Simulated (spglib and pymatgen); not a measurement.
Cs₃Bi₇Se₁₂: a form to analyse

```cif
data_Bi14Cs6Se24
_chemical_formula_sum 'Cs6 Bi14 Se24'
_space_group_name_H-M_alt 'Cm'
_space_group_IT_number 8
_space_group_name_Hall 'C -2y'
_cell_length_a 27.78487
_cell_length_b 4.28420
_cell_length_c 13.41750
_cell_angle_alpha 90.000
_cell_angle_beta 107.112
_cell_angle_gamma 90.000
loop_
_atom_site_label
_atom_site_type_symbol
_atom_site_symmetry_multiplicity
_atom_site_Wyckoff_symbol
_atom_site_fract_x
_atom_site_fract_y
_atom_site_fract_z
_atom_site_occupancy
Cs1 Cs 2 a 0.36210 0.00000 0.12060 1
Cs2 Cs 2 a 0.13450 0.50000 0.86780 1
Cs3 Cs 2 a 0.47310 0.50000 0.42710 1
Bi1 Bi 2 a 0.18080 0.50000 0.52090 1
Bi2 Bi 2 a 0.27720 0.00000 0.78490 1
Bi3 Bi 2 a 0.41360 0.50000 0.74110 1
Bi4 Bi 2 a 0.22180 0.50000 0.21330 1
Bi5 Bi 2 a 0.08810 0.00000 0.25810 1
Bi6 Bi 2 a 0.31930 0.00000 0.47900 1
Bi7 Bi 2 a 0.49980 0.00000 0.99860 1
Se1 Se 2 a 0.42340 0.00000 0.59130 1
Se2 Se 2 a 0.20140 0.00000 0.37900 1
Se3 Se 2 a 0.27000 0.50000 0.91680 1
Se4 Se 2 a 0.22970 0.00000 0.08270 1
Se5 Se 2 a 0.17220 0.00000 0.66690 1
Se6 Se 2 a 0.33000 0.50000 0.33350 1
Se7 Se 2 a 0.39390 0.00000 0.87560 1
Se8 Se 2 a 0.01750 0.00000 0.85800 1
Se9 Se 2 a 0.10790 0.50000 0.12390 1
Se10 Se 2 a 0.48190 0.50000 0.14210 1
Se11 Se 2 a 0.07640 0.50000 0.40720 1
Se12 Se 2 a 0.29860 0.50000 0.62050 1
```

Treat the ions as point charges Cs +1, Bi +3, Se -2: what are the Madelung potentials and the lattice sum per formula unit?

Ewald energy -434.98 eV per Cs3Bi7Se12 (-41969 kJ/mol). Potentials: Cs (2a at 0.362, 0.000, 0.121) -12.15 V, Cs (2a at 0.135, 0.500, 0.868) -13.11 V, Cs (2a at 0.473, 0.500, 0.427) -10.14 V, Bi (2a at 0.181, 0.500, 0.521) -17.77 V, Bi (2a at 0.277, 0.000, 0.785) -21.99 V, Bi (2a at 0.414, 0.500, 0.741) -20.08 V, Bi (2a at 0.222, 0.500, 0.213) -21.69 V, Bi (2a at 0.088, 0.000, 0.258) -19.53 V, Bi (2a at 0.319, 0.000, 0.479) -17.24 V, Bi (2a at 0.500, 0.000, 0.999) -22.29 V, Se (2a at 0.423, 0.000, 0.591) 17.27 V, Se (2a at 0.201, 0.000, 0.379) 25.30 V, Se (2a at 0.270, 0.500, 0.917) 10.14 V, Se (2a at 0.230, 0.000, 0.083) 10.22 V, Se (2a at 0.172, 0.000, 0.667) 16.27 V, Se (2a at 0.330, 0.500, 0.334) 17.16 V, Se (2a at 0.394, 0.000, 0.876) 18.56 V, Se (2a at 0.018, 0.000, 0.858) 14.94 V, Se (2a at 0.108, 0.500, 0.124) 18.56 V, Se (2a at 0.482, 0.500, 0.142) 15.67 V, Se (2a at 0.076, 0.500, 0.407) 17.16 V, Se (2a at 0.299, 0.500, 0.621) 25.13 V (zero of potential: the cell average). This is the point-charge term alone, without repulsion, polarisation or covalency.

Structure: Materials Project mp-650619, relaxed with DFT. Worked out with spglib and pymatgen to 0.01 Å.
